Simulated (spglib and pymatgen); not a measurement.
NdInCu structure problem

An unreduced description of a crystal follows.

```cif
data_Cu3In3Nd3
_chemical_formula_sum 'Cu3 In3 Nd3'
_space_group_name_H-M_alt 'P 1'
_space_group_IT_number 1
_cell_length_a 7.57872
_cell_length_b 8.60059
_cell_length_c 8.60060
_cell_angle_alpha 99.482
_cell_angle_beta 28.214
_cell_angle_gamma 116.142
loop_
_space_group_symop_operation_xyz
  'x, y, z'
loop_
_atom_site_label
_atom_site_type_symbol
_atom_site_fract_x
_atom_site_fract_y
_atom_site_fract_z
_atom_site_occupancy
Cu1 Cu 0.84992 0.83422 0.48444 1
Cu2 Cu 0.84992 0.50089 0.81778 1
Cu3 Cu 0.34992 0.16755 0.65111 1
In1 In 0.09696 0.41459 0.90407 1
In2 In 0.35584 0.92051 0.39815 1
In3 In 0.09696 0.16755 0.15111 1
Nd1 Nd 0.93592 0.75355 0.06511 1
Nd2 Nd 0.17792 0.58155 0.23711 1
Nd3 Nd 0.93592 0.16755 0.65111 1
```

Q: Determine the space group and list the independent atoms.

A: Hexagonal, point group -6m2, Pearson symbol hP9; the primitive cell holds 9 atoms. Sites, in one of the equivalent choices of origin:

Space group P-62m (No. 189); a = b = 7.5787 Å, c = 4.0661 Å, α = β = 90.00°, γ = 120.00°

```
atom  site  symmetry       x       y       z
----  ----  --------  ------  ------  ------
Nd      3g       m2m  0.4140  0.4140  0.5000
In      3f       m2m  0.0000  0.2470  0.0000
Cu      2c      -6..  0.3333  0.6667  0.0000
Cu      1b      -62m  0.0000  0.0000  0.5000
```

The structure is the DFT-relaxed one (GGA, GGA+U or r2SCAN) of Materials Project entry mp-22696. (spglib and pymatgen; tolerance 0.01 Å.)
